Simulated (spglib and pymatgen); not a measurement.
## Ce(As$_{3}$Os)$_{4}$ in Im-3

Space group Im-3 (No. 204); a = 8.5576 Å, b = 8.5576 Å, c = 8.5576 Å, α = 90.00°, β = 90.00°, γ = 90.00°

```json
[
 {"atom": "Ce", "site": "2a", "symmetry": "m-3.", "x": "0.0000", "y": "0.0000", "z": "0.0000"},
 {"atom": "As", "site": "24g", "symmetry": "m..", "x": "0.0000", "y": "0.1486", "z": "0.3472"},
 {"atom": "Os", "site": "8c", "symmetry": ".-3.", "x": "0.2500", "y": "0.2500", "z": "0.2500"}
]
```

Task: Generate every atomic position in the conventional cell.

Result: 34 atoms, in fractional coordinates:

```tsv
atom	x	y	z
Ce	0.0000	0.0000	0.0000
Ce	0.5000	0.5000	0.5000
As	0.0000	0.1486	0.3472
As	0.0000	0.1486	0.6528
As	0.0000	0.8514	0.3472
As	0.0000	0.8514	0.6528
As	0.1486	0.3472	0.0000
As	0.1486	0.6528	0.0000
As	0.1528	0.5000	0.3514
As	0.1528	0.5000	0.6486
As	0.3472	0.0000	0.1486
As	0.3472	0.0000	0.8514
As	0.3514	0.1528	0.5000
As	0.3514	0.8472	0.5000
As	0.5000	0.3514	0.1528
As	0.5000	0.3514	0.8472
As	0.5000	0.6486	0.1528
As	0.5000	0.6486	0.8472
As	0.6486	0.1528	0.5000
As	0.6486	0.8472	0.5000
As	0.6528	0.0000	0.1486
As	0.6528	0.0000	0.8514
As	0.8472	0.5000	0.3514
As	0.8472	0.5000	0.6486
As	0.8514	0.3472	0.0000
As	0.8514	0.6528	0.0000
Os	0.2500	0.2500	0.2500
Os	0.2500	0.2500	0.7500
Os	0.2500	0.7500	0.2500
Os	0.2500	0.7500	0.7500
Os	0.7500	0.2500	0.2500
Os	0.7500	0.2500	0.7500
Os	0.7500	0.7500	0.2500
Os	0.7500	0.7500	0.7500
```

Structure: Materials Project mp-1189855, relaxed with DFT. By spglib and pymatgen, symprec 0.01 Å.
